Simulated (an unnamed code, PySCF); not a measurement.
Process, species as SMILES: CC(C)O -> [OH] (HO) + C[CH]C (the C-O bond at the site shown breaks; other sites are not compared here)
Geometries: B3LYP-D3(BJ)/def2-TZVP minima from the unnamed code, one conformer each, not searched for the lowest.

Quantity: bond dissociation energy (0 K, with B3LYP-D3(BJ) harmonic zero-point energies from PySCF), in kJ/mol. Valence correlation only, unless marked. Open shells are spin-unrestricted. No spin-orbit coupling. Non-relativistic. CBS(X,Y): correlation extrapolated as X^-3; Hartree-Fock from the larger set. [CCSD(T)-MP2]/basis is that difference in the basis named.

```
level                           program  bond dissociation energy (kJ/mol)
-----------------------  --------------  ---------------------------------
PBE-D4/def2-TZVPD       unnamed + dftd4                              386.2
BHLYP-D3(BJ)/def2-TZVPD  unnamed + dftd3                              344.0
wB97X/def2-TZVPD                unnamed                              379.0
MP2/6-31G                       unnamed                              329.8
RI-MP2/cc-pVQZ                  unnamed                              422.0
```

What does RI-MP2/CBS(cc-pVTZ,cc-pVQZ)+[CCSD(T)-MP2]/cc-pVTZ (unnamed code) give?

395.4 kJ/mol, so RI-MP2/cc-pVQZ differs from it by 26.6 kJ/mol.
